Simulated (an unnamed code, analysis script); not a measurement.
# Energy of spin spirals in FeI2

Does a spiral lie below the collinear start of FeI2, and how stiff are the moments?

Calculated with the unnamed code; PBE, PAW set soft_2.

Report form: the programs' logs are mostly left out.

The database entry behind the starting cell has ideal inner coordinates that were not refined, so it need not match the best structure at ambient conditions.

## 1. Starting point

It takes space group P-3m1 (No. 164, trigonal). Conventional cell: a = 4.040 Å, b = 4.040 Å, c = 6.750 Å, α = 90.00°, β = 90.00°, γ = 120.00°. Nearest to Fe lie 6 I at 2.88 Å. Nearest to I lie 3 Fe at 2.88 Å. Farther neighbours and most contacts between anions are not listed.

## 2. Two spin channels first

A collinear run comes first: it shows whether moments survive, and how large they are.

input.yaml reads:

```yaml
crystal:
  lattice:
    - [4.04, 0.0, 0.0]
    - [-2.02, 3.4987426313, 0.0]
    - [0.0, 0.0, 6.75]
  atoms:
    - { symbol: Fe, position: [0.0, 0.0, 0.0], spin: 4.0 }
    - { symbol: I, position: [0.3333333333, 0.6666666667, 0.25] }
    - { symbol: I, position: [0.6666666667, 0.3333333333, 0.75] }
magnetization:
  spin_polarized: true
kpoints:
  mp_grid: { grid: [8, 8, 4] }
hamiltonian:
  xc: pbe
scf:
  occupations: { method: fermi_dirac, width: 0.05 }
  max_iter: 120
  convergence: { dr2_threshold: 1.0e-08 }
output:
  write_density: true
  write_potential: true
  elf: true
  volumetric_format: npy
```

Run with:

```console
$ dft run input.yaml --threads 1 --pin off --max-ram 2048MiB --backend cpu --events-out ev --progress --plain --runs-dir out
```

Wall time 18 s (1 thread of Arm Neoverse V2, shared host); peak memory 0.48 GiB.

Spin moment in the atom's sphere by atom:

| atom | spin moment in the atom's sphere (μB) |
| --- | --- |
| Fe1 | 3.47 |
| I2 | 0.16 |
| I3 | 0.16 |

Tables count atoms from 1; parts of the log count from 0.

The run ends ferromagnetic, with a net moment of 4 μB a cell. With one Fe atom carrying the moment, parallel order of its images is forced by the cell, not found.

Spin density in the ac plane at fractional y = 0.000, with atoms of Fe within 0.2 Å of it.

Values in e/Å³, 23 rows by 14 columns, each cell a mean:
```
5.0 2.7 0.6 0.2 0.0 0.0 0.0 0.0 0.0 0.0 0.1 0.2 1.2 3.4
1.8 1.0 0.2 0.1 0.0 0.0 0.0 0.0 0.0 0.0 0.0 0.1 0.5 1.2
0.3 0.2 0.1 0.0 0.0 0.0 0.0 0.0 0.0 0.0 0.0 0.0 0.1 0.2
0.1 0.1 0.0 0.0 0.0 0.0 0.0 0.0 0.0 0.0 0.0 0.0 0.0 0.1
0.0 0.0 0.0 0.0 0.0 0.0 0.0 0.0 0.0 0.0 0.0 0.0 0.0 0.0
0.0 0.0 0.0 0.0 0.0 0.0 0.0 0.0 0.0 0.0 0.0 0.0 0.0 0.0
0.0 0.0 0.0 0.0 0.0 0.0 0.0 0.0 0.0 0.0 0.0 0.0 0.0 0.0
0.0 0.0 0.0 0.0 0.0 0.0 0.0 0.0 0.0 0.0 0.0 0.0 0.0 0.0
0.0 0.0 0.0 0.0 0.0 0.0 0.0 0.0 0.0 0.0 0.0 0.0 0.0 0.0
0.0 0.0 0.0 0.0 0.0 0.0 0.0 0.0 0.0 0.0 0.0 0.0 0.0 0.0
0.0 0.0 0.0 0.0 0.0 0.0 0.0 0.0 0.0 0.0 0.0 0.0 0.0 0.0
0.0 0.0 0.0 0.0 0.0 0.0 0.0 0.0 0.0 0.0 0.0 0.0 0.0 0.0
0.0 0.0 0.0 0.0 0.0 0.0 0.0 0.0 0.0 0.0 0.0 0.0 0.0 0.0
0.0 0.0 0.0 0.0 0.0 0.0 0.0 0.0 0.0 0.0 0.0 0.0 0.0 0.0
0.0 0.0 0.0 0.0 0.0 0.0 0.0 0.0 0.0 0.0 0.0 0.0 0.0 0.0
0.0 0.0 0.0 0.0 0.0 0.0 0.0 0.0 0.0 0.0 0.0 0.0 0.0 0.0
0.0 0.0 0.0 0.0 0.0 0.0 0.0 0.0 0.0 0.0 0.0 0.0 0.0 0.0
0.0 0.0 0.0 0.0 0.0 0.0 0.0 0.0 0.0 0.0 0.0 0.0 0.0 0.0
0.0 0.0 0.0 0.0 0.0 0.0 0.0 0.0 0.0 0.0 0.0 0.0 0.0 0.0
0.2 0.1 0.0 0.0 0.0 0.0 0.0 0.0 0.0 0.0 0.0 0.0 0.1 0.2
1.0 0.6 0.2 0.0 0.0 0.0 0.0 0.0 0.0 0.0 0.0 0.1 0.3 0.7
4.0 2.2 0.5 0.1 0.0 0.0 0.0 0.0 0.0 0.0 0.1 0.2 1.0 2.7
7.3 3.9 0.8 0.2 0.0 0.0 0.0 0.0 0.0 0.0 0.1 0.3 1.7 5.0
```
Columns run along a (4.0 Å), rows up along c (6.8 Å). Atoms in or near the plane, at fractional coordinates: Fe at (0.00, 0.00).

Valence density in the ac plane at fractional y = 0.000, with atoms of Fe within 0.2 Å of it. It is the smooth field of the valence electrons, not physical close to the nuclei.

Ten steps, logarithmic in the rise over the least value, from '_' (0 e/Å³) to '@' (31 e/Å³), each cell a mean:
```
@@%%==::____________..::**%%
**++--..____________....==**
::::....____......____....::
..______............________
________............________
________............________
__________..........________
____________......__________
____________________________
____________________________
____________________________
____________________________
____________________________
____________________________
____________....____________
__________..........________
________............________
________............________
________............________
::....____..........__......
++==::..______________..--==
%%##==..____________..::++##
@@%%++::____________..::**@@
```
Columns run along a (4.0 Å), rows up along c (6.8 Å). Atoms in or near the plane, at fractional coordinates: Fe at (0.00, 0.00).

ELF in the ac plane at fractional y = 0.000, with atoms of Fe within 0.2 Å of it. It is the smooth field of the valence electrons, not physical close to the nuclei.

Ten even steps from '0' (0.00) to '9' (0.86), each cell a mean:
```
87411111111258
55212344321135
21124567653111
11136777774211
11247888886311
01247888886411
00247888886310
00136888875300
00024677763100
00002344331000
00000011000000
00000000000000
00001222211000
00014566653100
00136788875200
00147888886310
00247888886410
01247888886411
01236788875311
11124677763211
43212455432123
87311222211257
98411111111269
```
Columns run along a (4.0 Å), rows up along c (6.8 Å). Atoms in or near the plane, at fractional coordinates: Fe at (0.00, 0.00).

## 3. Mesh refined

Levels at the Fermi energy are partly filled, so moments and energy differences can hang on the k-mesh, and the state is solved again on a denser one.

input.yaml, the sections that differ from step 2:

```yaml
crystal:
  lattice:
    - [4.04, 0.0, 0.0]
    - [-2.02, 3.4987426313, 0.0]
    - [0.0, 0.0, 6.75]
  atoms:
    - { symbol: Fe, position: [0.0, 0.0, 0.0], spin: 3.47 }
    - { symbol: I, position: [0.3333333333, 0.6666666667, 0.25] }
    - { symbol: I, position: [0.6666666667, 0.3333333333, 0.75] }
kpoints:
  mp_grid: { grid: [11, 11, 6] }
basis:
  ecutwfc: 420.0
checkpoint:
  read: start
  write: ck
  compress: false
  write_wavefunctions: false
  write_every: 100000
# magnetization, hamiltonian, scf: as in step 2
# output: removed
```

Run with:

```console
$ dft run input.yaml --threads 4 --pin off --max-ram 8192MiB --backend cpu --events-out ev --progress --plain --runs-dir out
```

Wall time 4.6 s (4 threads); peak memory 0.66 GiB; 16 s of CPU time.

Spin moment in the atom's sphere by atom:

```
atom  spin moment in the atom's sphere (μB)
 Fe1                                   3.47
  I2                                   0.16
  I3                                   0.16
```

The run ends ferromagnetic, with a net moment of 4 μB a cell, against 4 μB on the first mesh.

Each spiral starts from these moments, tilted 90° from the rotation axis z (a flat spiral); sizes are free, while the program holds flat spirals in their plane. Spin–orbit coupling is switched off, so the energy does not depend on how the axis lies in the crystal. The folder named start holds the saved collinear state, from which each run begins.

The runs on spinors take the mesh 12×12×8.

## 4. q = (0, 0, 0)

The reference is the same input at q = 0, so that basis and exchange-correlation form match those at other q. Every q is chosen so that q/2 is a mesh vector: every spiral then samples the k-points of q = 0, and much mesh noise cancels.

input.yaml, the sections that differ from step 3:

```yaml
crystal:
  lattice:
    - [4.04, 0.0, 0.0]
    - [-2.02, 3.4987426313, 0.0]
    - [0.0, 0.0, 6.75]
  atoms:
    - { symbol: Fe, position: [0.0, 0.0, 0.0], spin: 3.47, spin_axis: [1.0, 0.0, 0.0] }
    - { symbol: I, position: [0.3333333333, 0.6666666667, 0.25] }
    - { symbol: I, position: [0.6666666667, 0.3333333333, 0.75] }
kpoints:
  mp_grid: { grid: [12, 12, 8] }
magnetization:
  noncollinear: true
  spin_spiral: { q: [0.0, 0.0, 0.0] }
checkpoint:
  read: start
# hamiltonian, scf, basis: as in step 3
```

Run with:

```console
$ dft run input.yaml --threads 1 --pin off --max-ram 2048MiB --backend cpu --events-out ev --progress --plain --runs-dir out
```

Run time: 98 s. Hardware: 1 thread; peak memory 1.2 GiB.

The largest moment is 3.47 μB, against 3.47 μB in the collinear run.

## 5. q = (0, 0, 0.25)

Only q changes. The cell stays that of the crystal, since the generalised Bloch theorem carries the rotation from cell to cell.

Edit input.yaml of step 4 so:

```diff
@@ -21,3 +21,3 @@
   noncollinear: true
-  spin_spiral: { q: [0.0, 0.0, 0.0] }
+  spin_spiral: { q: [0.0, 0.0, 0.25] }
 checkpoint:
```

The job ended after 2.9 min (1 thread; peak memory 1.2 GiB).

The energy of the cell lies 6.43 meV below that at q = 0, and the largest moment is 3.47 μB against 3.47 μB.

## 6. q = (0, 0, 0.5)

Edit input.yaml of step 5 so:

```diff
@@ -21,3 +21,3 @@
   noncollinear: true
-  spin_spiral: { q: [0.0, 0.0, 0.25] }
+  spin_spiral: { q: [0.0, 0.0, 0.5] }
 checkpoint:
```

Wall time 3.1 min (1 thread); peak memory 1.3 GiB.

The energy of the cell lies 12.5 meV below that at q = 0, and the largest moment is 3.46 μB against 3.47 μB.

## 7. q = (0.333, 0, 0)

Edit input.yaml of step 6 so:

```diff
@@ -21,3 +21,3 @@
   noncollinear: true
-  spin_spiral: { q: [0.0, 0.0, 0.5] }
+  spin_spiral: { q: [0.33333333, 0.0, 0.0] }
 checkpoint:
```

Wall time 16 min (1 thread); peak memory 1.9 GiB.

The energy of the cell lies 10.4 meV above that at q = 0, and the largest moment is 3.43 μB against 3.47 μB.

## 8. q = (0.333, 0.333, 0)

Edit input.yaml of step 7 so:

```diff
@@ -21,3 +21,3 @@
   noncollinear: true
-  spin_spiral: { q: [0.33333333, 0.0, 0.0] }
+  spin_spiral: { q: [0.33333333, 0.33333333, 0.0] }
 checkpoint:
```

Run time: 28 min. Hardware: 1 thread; peak memory 2 GiB.

The run was cut off at the time left to it in the session, and no result is taken from it.

## 9. q = (0.5, 0.167, 0)

Edit input.yaml of step 8 so:

```diff
@@ -21,3 +21,3 @@
   noncollinear: true
-  spin_spiral: { q: [0.33333333, 0.33333333, 0.0] }
+  spin_spiral: { q: [0.5, 0.16666667, 0.0] }
 checkpoint:
```

Run with:

```console
$ dft run input.yaml --threads 2 --pin off --max-ram 4096MiB --backend cpu --events-out ev --progress --plain --runs-dir out
```

The job ended after 20 min (2 threads; peak memory 4 GiB; 41 min of CPU time).

The energy of the cell lies 22.9 meV above that at q = 0, and the largest moment is 3.43 μB against 3.47 μB.

3 more runs differ from these in the same keys alone and are tabled below.

## 10. A run with settings changed

A test of how the program answers to a changed input.

Edit input.yaml of step 9 so:

```diff
@@ -15,3 +15,3 @@
   occupations: { method: fermi_dirac, width: 0.05 }
-  max_iter: 120
+  max_iter: 50
   convergence: { dr2_threshold: 1.0e-08 }
@@ -22,3 +22,2 @@
   spin_spiral: { q: [0.5, 0.16666667, 0.0] }
-checkpoint:
-  read: start
+  spin_polarized: true
```

Run with:

```console
$ dft run input.yaml --threads 4 --pin off --max-ram 8192MiB --backend cpu --events-out ev --progress --plain --runs-dir out
```

The job ended after 0.02 s (4 threads; peak memory 0.035 GiB).

The run ended with an error.

The program's message: “Error: inconsistent input (magnetization.noncollinear, magnetization.spin_polarized): are mutually exclusive — non-collinear runs carry the full vector magnetisation; drop spin_polarized”

The change that led to it: magnetization.

## 11. Side runs that gave no result

| changed | outcome |
| --- | --- |
| none (memory cap of the command) | refused or stopped by the program |
| accuracy; scf.convergence.dr2_threshold | cut off at the time limit |

## 12. E(q)

```csv
q (reciprocal lattice),path length (1/Å),E(q) − E(0) (meV a magnetic atom),|m| Fe no. 1 (μB)
"(0, 0, 0)",0.000,0.00,3.47
"(0.167, 0, 0)",0.299,1.75,3.45
"(0.333, 0, 0)",0.599,10.42,3.43
"(0.5, 0, 0)",0.898,16.38,3.43
"(0.5, 0.167, 0)",1.197,22.93,3.43
"(0.167, 0.167, 0)",2.015,12.36,3.43
"(0, 0, 0)",2.533,0.00,3.47
"(0, 0, 0.25)",2.766,-6.43,3.47
"(0, 0, 0.5)",2.999,-12.48,3.46
```

## 13. Results

| Property | Result |
| --- | --- |
| lowest point with a result | q = (0, 0, 0.5), -12.5 meV a magnetic atom from q = 0 |
| highest point with a result | 22.9 meV a magnetic atom |

In words: The state at q = (0, 0, 0.5) lies 12.5 meV a magnetic atom below the ferromagnetic start, so that start is not the lowest state; a flat spiral with q made of halves, on one magnetic atom a cell, is a collinear order of a doubled cell. The moments change by at most 2 % from their size at q = 0, so they are nearly rigid. No spin model is given, since a fit of a few shells misses single points by over 4 % of their range. Points of the path without a result: 1. They can lie above or below those tabled. The 9 spiral runs took 2 h of wall time, added up. Without a U, semilocal functionals delocalise the d or f electrons of such compounds, which shrinks moments, overestimates superexchange, narrows or closes the gap and can change the order. Energies are free energies at a smearing of 0.05 eV, and with partly filled levels differences shift, at times strongly, as the smearing goes to zero.

[Logs and program files are shortened in this print: banners, set-up blocks, solver, clock and traceback lines can be left out without a mark of their own.]

[Logs are printed without paths, hosts, clocks, repeated set-up lines and the standing remarks that a program may print on its own settings, such as how far it seeks lower states.]

[Hosts, paths, dates, database ids (printed as entryN), source tags and the programs' standing remarks are cut or masked in the printed files.]
